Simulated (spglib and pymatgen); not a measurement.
Space group P4/nmm, origin choice 1 (No. 129); a = 3.561 Å, b = 3.561 Å, c = 6.326 Å, α = 90.00°, β = 90.00°, γ = 90.00°

| atom | site | symmetry | x | y | z |
|---|---|---|---|---|---|
| Cr | 2c | 4mm | 0.5000 | 0.0000 | 0.3334 |
| Cr | 2a | -4m2 | 0.0000 | 0.0000 | 0.0000 |
| As | 2c | 4mm | 0.0000 | 0.5000 | 0.2807 |

Expand the sites to the full conventional cell.

6 atoms, in fractional coordinates:

```tsv
atom	x	y	z
Cr	0.0000	0.5000	0.6667
Cr	0.5000	0.0000	0.3333
Cr	0.0000	0.0000	0.0000
Cr	0.5000	0.5000	0.0000
As	0.0000	0.5000	0.2807
As	0.5000	0.0000	0.7193
```

The structure is the DFT-relaxed one (GGA, GGA+U or r2SCAN) of Materials Project entry mp-20552. Worked out with spglib and pymatgen to 0.01 Å.
